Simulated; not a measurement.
Functionals side by side, with their cost (level): SrAlGeH (P1, 4 atoms in the cell)

```yaml
crystal:
  lattice:
    - [4.26579, 0.00000, 0.00000]
    - [-2.13289, 3.69428, 0.00000]
    - [0.00000, 0.00000, 4.96727]
  atoms:
    - { symbol: Sr, position: [0.33815, 0.66924, 0.00862] }
    - { symbol: Al, position: [0.99087, 0.99673, 0.45531] }
    - { symbol: Ge, position: [0.67368, 0.33365, 0.55866] }
    - { symbol: H, position: [0.99730, 0.00038, 0.10660] }
```

Program: an electronic-structure code, default PAW files made with PBE; each row names its functional.

Base settings: basis.ecutwfc = 420 eV; kpoints.mp_grid.grid = 5 5 4; hamiltonian.xc = hse06; hamiltonian.pseudopotentials = {kind: paw} (the program's default PAW files); scf.occupations.method = fixed.

Differences are taken from HSE06, a reference of convenience: it is no measurement, and no ranking of the functionals follows.

Core times come from one kind of shared machine and are given to one figure; runs under 30 s give none.

The starting cell comes from a database of computed structures (which also holds hypothetical and non-ambient phases and stackings), without a prior relaxation at this level. Its atoms were displaced at random from the sites of space group no. 156. The program's pressure includes its estimate of the finite-basis (Pulay) stress.

| level | gap on the mesh less reference (eV) | pressure less reference (GPa) | largest difference in the force on any atom (eV/Å) | core time / reference (rough) |
|---|---|---|---|---|
| PBEsol | -0.557 | -1.21 | 0.128 | – |
| PBE0 | 0.610 | -0.11 | 0.006 | 0.9 |
| HSE06 | 0.000 | 0.00 | 0.000 | 1 |

PBEsol ran in under 30 s, against roughly 300 s for HSE06.

Keys are those of the program.
